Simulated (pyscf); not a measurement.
Structures and frequencies: ωB97X-D3(BJ)/def2-SVP in PySCF. Correlated levels are frozen-core, on RHF or UHF. ΔMP2 is the change of the MP2 total energy from the triple- to the quadruple-zeta basis. Singlets are restricted, triplets unrestricted.

Singlet (Å):
```xyz
2

F      1.3619    -2.1422    -0.5200
Al     0.4145    -1.1476    -1.4837
```

Triplet (Å):
```xyz
2

F      1.3699    -2.1486    -0.5128
Al     0.4201    -1.1546    -1.4788
```

Question: For these two minima of F–Al, which spin state lies lower at CCSD(T)/def2-TZVPP + ΔMP2(QZVPP), and by how much (electronic energies)?

Answer: The singlet, by 318.4 kJ/mol. Zero-point energy shifts E(triplet) − E(singlet) by 0.0 kJ/mol. 

E(triplet) − E(singlet) by level (kJ/mol):

```csv
level,gap
ωB97X-D3(BJ)/def2-TZVP,+323.9
PBE/def2-TZVP,+309.5
r²SCAN/def2-TZVP,+284.3
B3LYP-D3(BJ)/def2-TZVP,+326.6
PBE0-D3(BJ)/def2-TZVP,+302.8
M06-2X/def2-TZVP,+336.8
ωB97M-D3(BJ)/def2-TZVP,+359.2
HF/def2-TZVP,+228.6
MP2/def2-QZVPP,+297.2
CCSD/def2-TZVPP,+315.2
CCSD(T)/def2-TZVPP,+317.2
CCSD(T)/def2-TZVPP + ΔMP2(QZVPP),+318.4
```

The triplet is the lowest one reached from the SCF start used. The CCSD(T) − MP2 part came from the unnamed code, without density fitting, on the same reference. The term symbol of open-shell F–Al was not checked; spin-orbit terms are left out.
